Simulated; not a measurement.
Input and output of a self-consistent single point for MoS2 (P3m1, 6 atoms in the cell) (unnamed code).

Method of the run: PBE, PAW files (plane waves; the unnamed code).

The change in words: lattice scaled by 0.98; basis.ecutrho_ratio: default → 5. Reference geometry:
```
MoS2
1.0
    1.57210    -2.72296     0.00000
    1.57210     2.72296     0.00000
    0.00000     0.00000    12.23850
Mo S
2 4
Direct
  0.33333   0.66667   0.25409
  0.66667   0.33333   0.75000
  0.33333   0.66667   0.87900
  0.66667   0.33333   0.37900
  0.66667   0.33333   0.12100
  0.33333   0.66667   0.62100
```

Reference input (self-consistent single point, DFT, PBE, plane waves, PAW files): basis.ecutwfc = 420 eV; kpoints.mp_grid.grid = 9 9 2; hamiltonian.xc = pbe; hamiltonian.pseudopotentials = {kind: paw} (the program's default PAW files); scf.occupations.method = fermi_dirac; scf.occupations.width = 0.01 eV. This run's input differs from it in these lines:

Input for the unnamed code:
```diff
@@ -2,14 +2,15 @@
   lattice:
-    - [1.572100, -2.722957, 0.000000]
-    - [1.572100, 2.722957, 0.000000]
-    - [0.000000, 0.000000, 12.238500]
+    - [1.540658, -2.668498, 0.000000]
+    - [1.540658, 2.668498, 0.000000]
+    - [0.000000, 0.000000, 11.993730]
   atoms:
-    - { symbol: Mo, position_ang: [1.572100, 0.907654, 3.109619] }
-    - { symbol: Mo, position_ang: [1.572100, -0.907654, 9.178875] }
-    - { symbol: S, position_ang: [1.572100, 0.907654, 10.757642] }
-    - { symbol: S, position_ang: [1.572100, -0.907654, 4.638392] }
-    - { symbol: S, position_ang: [1.572100, -0.907654, 1.480859] }
-    - { symbol: S, position_ang: [1.572100, 0.907654, 7.600109] }
+    - { symbol: Mo, position_ang: [1.540658, 0.889501, 3.047427] }
+    - { symbol: Mo, position_ang: [1.540658, -0.889501, 8.995297] }
+    - { symbol: S, position_ang: [1.540658, 0.889501, 10.542489] }
+    - { symbol: S, position_ang: [1.540658, -0.889501, 4.545624] }
+    - { symbol: S, position_ang: [1.540658, -0.889501, 1.451241] }
+    - { symbol: S, position_ang: [1.540658, 0.889501, 7.448106] }
 basis:
   ecutwfc: 420.0 eV
+  ecutrho_ratio: 5
 kpoints:
```

Output, abridged:

```
SCF iter   1: F=—  HF=-13526.743917 eV  |F-HF|=—  |Δ(HF+E_count)|=         —  Δρ=6.12e-2  dr2=4.83e0  ethr=3.10e-3  ⟨swp⟩=9.2  Hψ=4156  notcnv=0
all-band conjugate gradients solve this SCF's bands
preconditioner: auto → Resta (q_TF=auto, 2.452 Å⁻¹)
SCF iter   2: F=—  HF=-13525.579142 eV  |F-HF|=—  |Δ(HF+E_count)|=    1.16e0  Δρ=3.21e-2  dr2=1.35e0  ethr=3.10e-3  ⟨swp⟩=2.4  Hψ=1414  notcnv=0  defer=39
   [... lines left out ...]
SCF iter   5: F=—  HF=-13525.193906 eV  |F-HF|=—  |Δ(HF+E_count)|=   1.27e-3  Δρ=4.77e-4  dr2=2.34e-4  ethr=6.35e-6  ⟨swp⟩=2.6  Hψ=1488  notcnv=0  defer=38
SCF iter   6: F=—  HF=-13525.194071 eV  |F-HF|=—  |Δ(HF+E_count)|=   1.65e-4  Δρ=7.49e-5  dr2=6.38e-6  ethr=4.50e-7  ⟨swp⟩=2.0  Hψ=1237  notcnv=0  defer=38
SCF iter   7: F=—  HF=-13525.194085 eV  |F-HF|=—  |Δ(HF+E_count)|=   1.37e-5  Δρ=1.96e-5  dr2=3.83e-7  ethr=1.23e-8  ⟨swp⟩=2.5  Hψ=1304  notcnv=0  defer=37
SCF iter   8: F=-13525.194086 eV  HF=-13525.194086 eV  |F-HF|=1.28e-8  |Δ(HF+E_count)|=   8.73e-7  Δρ=3.15e-6  dr2=1.05e-8  ethr=1.92e-10  ⟨swp⟩=13.2  Hψ=3883  notcnv=0
SCF 1 converged in 8 iterations: F = -13525.194086 eV  dr2 = 1.05e-8
Free energy (F): -13525.194086 eV
Internal energy: -13525.194086 eV  (E = F + TS)
E sigma→0 (E₀):  -13525.194086 eV
Fermi energy:    12.757173 eV
--- Forces (eV/Å), atoms counted from 1 ---
  atom   1  Mo    -0.00000000    -0.00000000    -1.72304528
  atom   2  Mo     0.00000000     0.00000000     0.01537998
  atom   3  S     -0.00000000     0.00000000     0.85556340
  atom   4  S      0.00000000     0.00000000     1.75599291
  atom   5  S      0.00000000     0.00000000    -0.05015039
  atom   6  S     -0.00000000    -0.00000000    -0.85373589
--- Stress (GPa, compression-positive) ---
       14.668621       0.000000       0.000000
        0.000000      14.668621       0.000000
        0.000000       0.000000      13.641312
  P = ⅓ Tr σ = 14.3262 GPa (143.262 kbar)
  The stress holds the Pulay correction. Without it, at fixed plane waves, as pw.x and ABINIT print it: P = 14.2907 GPa
```

The run converged in 8 iterations. Against the reference run the free energy goes up by 54.6 meV/atom, the pressure goes from 3.28 to 14.33 GPa, the largest force goes from 1.496 to 1.756 eV/Å and the gap on the mesh goes from 0.896 to 0.843 eV.

The starting cell has typed, rounded lattice constants, without a prior relaxation at this level. Its lattice was rescaled by up to half a per cent. One atom was moved a little off its site on purpose. For this run, on top of that: lattice scaled by 0.98. Forces in this geometry exceed 1 eV/Å. The unnamed code's pressure includes its estimate of the finite-basis (Pulay) stress.
